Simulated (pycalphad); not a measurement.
Computed with pycalphad from the COST 507 light-alloy database (1999), at 1 atm. The data set is of 1999 and partly superseded. Amounts are mole fractions of atoms.

**Question.** Give the equilibrium state of Zn-98.1Sn (wt.%) at 67 °C.

**Answer.** bct (Sn), fraction 0.968, with 99.88 Sn wt.%; hcp (Zn), fraction 0.032, with <0.01 Sn wt.%.

**Question.** Give the equilibrium state of Zn-98.1Sn (wt.%) at 207 °C.

**Answer.** bct (Sn), fraction 0.683, with 99.76 Sn wt.%; liquid, fraction 0.317, with 94.4 Sn wt.%.
